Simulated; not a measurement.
Unnamed-code run on CsMg₆Mn (Amm2, 8 atoms in the cell): self-consistent single point.

Computed with LDA (PW92), default PAW files made with PBE (plane waves; the unnamed code).

```
CsMg6Mn
1.0
    5.35716     0.00000     0.00000
    0.00000     3.41107     5.85327
    0.00000    -3.41107     5.85327
Cs Mg Mn
1 6 1
Direct
  0.50000   0.33417   0.33417
  0.50000   0.32818   0.83484
  0.50000   0.83484   0.32818
  0.00000   0.14054   0.69960
  0.00000   0.69960   0.14054
  0.00000   0.67144   0.67144
  0.00000   0.15134   0.15134
  0.50000   0.83991   0.83991
```
Moments meant for the start (each program seeds them in its own way; μB, in the order of the atoms Cs Mg Mg Mg Mg Mg Mg Mn): 0.0 0.0 0.0 0.0 0.0 0.0 0.0 4.0.

Reference input (self-consistent single point, DFT, LDA (PW92), plane waves, default PAW files made with PBE): basis.ecutwfc = 420 eV; kpoints.mp_grid.grid = 5 4 4; hamiltonian.xc = lda; hamiltonian.pseudopotentials = {kind: paw} (the program's default PAW files); magnetization.spin_polarized = true; scf.occupations.method = cold; scf.occupations.width = 0.1 eV. This run's input differs from it in these lines:

Input for the unnamed code:
```diff
@@ -19,3 +19,3 @@
   mp_grid:
-    grid: [5, 4, 4]
+    grid: [6, 6, 6]
 hamiltonian:
```

Output (repeated stretches shortened):

```
SCF iter   1: F=—  HF=-20751.849758 eV  |F-HF|=—  |Δ(HF+E_count)|=         —  Δρ=1.31e-2 (↑1.31e-2 ↓9.79e-3)  dr2=2.20e0  dr2_m=6.86e-2  M=4.059 μB ∫|m|=4.473 μB  β_m=0.30  ethr=2.56e-3  ⟨swp⟩=1.0  Hψ=29836  notcnv=0
Mixer restart at iter 1: flushing history
all-band conjugate gradients solve this SCF's bands
preconditioner: auto → Kerker (q_TF=auto, 2.335 Å⁻¹)
spin=Collinear: Kerker preconditioning applied to the charge; magnetization (m = ρ↑ − ρ↓) channel mixes plain (no charge-response kernel on spin).
   [... lines left out ...]
SCF iter  13: F=—  HF=-20751.645013 eV  |F-HF|=—  |Δ(HF+E_count)|=   3.42e-6  S|Δr|=    0.00e0  Δρ=1.13e-5 (↑2.81e-6 ↓1.13e-5)  dr2=4.99e-7  dr2_m=5.97e-8  M=4.108 μB ∫|m|=4.573 μB  β_m=0.88  ethr=6.09e-9  ⟨swp⟩=2.0  Hψ=8832  notcnv=0  defer=349
SCF iter  14: F=-20751.645013 eV  HF=-20751.645013 eV  |F-HF|=5.00e-8  |Δ(HF+E_count)|=   5.51e-8  S|Δr|=    0.00e0  Δρ=3.57e-6 (↑1.43e-6 ↓3.57e-6)  dr2=6.26e-8  dr2_m=3.04e-9  M=4.108 μB ∫|m|=4.573 μB  ethr=1.19e-10  ⟨swp⟩=10.7  Hψ=26174  notcnv=0
SCF 1 converged in 14 iterations: F = -20751.645013 eV  dr2 = 6.26e-8
Stability not checked (fill_not_monotonic)
Magnetization: 4.1084 μB (44.0542 up, 39.9458 down)
Absolute magnetization: 4.5739 μB (∫|ρ↑−ρ↓|, with the PAW one-centre terms)
Spin contamination: 0.4098 ħ² per cell (⟨S²⟩ above its minimum at these occupations)
Per-site moments (μB) at R_I (Å): [(0.0033552227971404606, 1.390972528671532), (-0.022062391055642283, 1.347740348881886), (-0.022062391055641405, 1.347740348881886), (-0.015471483564059646, 1.2408636982499996), (-0.015471483564059805, [...]
Free energy (F): -20751.645013 eV
Internal energy: -20751.647294 eV  (E = F + TS)
   [... lines left out ...]
Fermi energy:    5.820335 eV
   [... lines left out ...]
  atom   8  Mn    -0.00000000     0.00000000     0.11938064
--- Stress (GPa, compression-positive) ---
       -2.222460       0.000000       0.000000
        0.000000      -1.965083      -0.000000
        0.000000      -0.000000      -1.814413
  P = ⅓ Tr σ = -2.0007 GPa (-20.007 kbar)
  The stress holds the Pulay correction. Without it, at fixed plane waves, as pw.x and ABINIT print it: P = -2.0061 GPa
```

The run converged in 14 iterations. Against the reference run the free energy falls by 7.7 meV/atom, the pressure stays near -2.00 GPa while the xx stress (positive for compression) goes from -2.59 to -2.22 GPa, the largest force goes from 0.125 to 0.119 eV/Å and the size of the net moment goes from 0.48 to 0.51 μB/atom.

The starting cell comes from a database of computed structures (which also holds hypothetical and non-ambient phases and stackings), without a prior relaxation at this level. With one magnetic atom in the cell only a parallel order is possible. The unnamed code's pressure includes its estimate of the finite-basis (Pulay) stress.

Cost on one core of a shared machine: roughly 2 min.
